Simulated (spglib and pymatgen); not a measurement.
An unreduced description of a crystal follows.

```
CELL_PARAMETERS angstrom
     12.07431    -8.62950     0.00000
    -12.07431    -8.62950    -7.83324
      0.00000    -8.62950    -7.83324
ATOMIC_POSITIONS crystal
  Co 0.21388 0.66940 0.59984
  Co 0.58672 0.02488 0.37152
  Co 0.58672 0.54224 0.35416
  Co 0.21388 0.15204 0.61720
  Er 0.49426 0.14341 0.34545
  Er 0.76029 0.14165 0.36664
  Er 0.77383 0.91129 0.79800
  Er 0.18937 0.57073 0.93756
  Er 0.49426 0.23879 0.75007
  Er 0.04031 0.92167 0.73568
  Er 0.61123 0.49259 0.16476
  Er 0.60044 0.54541 0.83727
  Er 0.20016 0.14887 0.13409
  Er 0.30634 0.45549 0.22129
  Er 0.02677 0.78299 0.17336
  Er 0.04031 0.55263 0.60472
  Er 0.18937 0.20169 0.80660
  Er 0.02677 0.66423 0.79212
  Er 0.76029 0.77261 0.23568
  Er 0.60044 0.04915 0.83353
  Er 0.20016 0.64513 0.13783
  Er 0.30634 0.55087 0.62591
  Er 0.61123 0.12355 0.03380
  Er 0.77383 0.03005 0.17924
  Sb 0.95977 0.73409 0.53170
  Sb 0.47489 0.24921 0.01658
  Sb 0.84083 0.96019 0.43966
  Sb 0.84083 0.11515 0.78470
  Sb 0.95977 0.57913 0.18666
  Sb 0.32571 0.60003 0.29982
  Sb 0.32571 0.44507 0.95478
  Sb 0.47489 0.09425 0.67154
```

Q: What is the symmetry of this crystal? Give space group, standard cell and sites.

A: Orthorhombic, point group mmm, Pearson symbol oP32; the primitive cell holds 32 atoms. Sites, in one of the equivalent choices of origin:

Space group Pnma (No. 62); a = 12.074 Å, b = 8.630 Å, c = 7.833 Å, α = 90.00°, β = 90.00°, γ = 90.00°

```csv
atom,site,symmetry,x,y,z
Er,4c,.m.,0.2023,0.2500,0.3440
Er,4c,.m.,0.4981,0.2500,0.4501
Er,4c,.m.,0.1906,0.7500,0.3765
Er,8d,1,0.0655,0.0355,0.6755
Co,4c,.m.,0.4913,0.2500,0.0636
Sb,8d,1,0.1725,0.5076,0.0670
```

The structure is the DFT-relaxed one (GGA, GGA+U or r2SCAN) of Materials Project entry mp-510595. By spglib and pymatgen, symprec 0.01 Å.
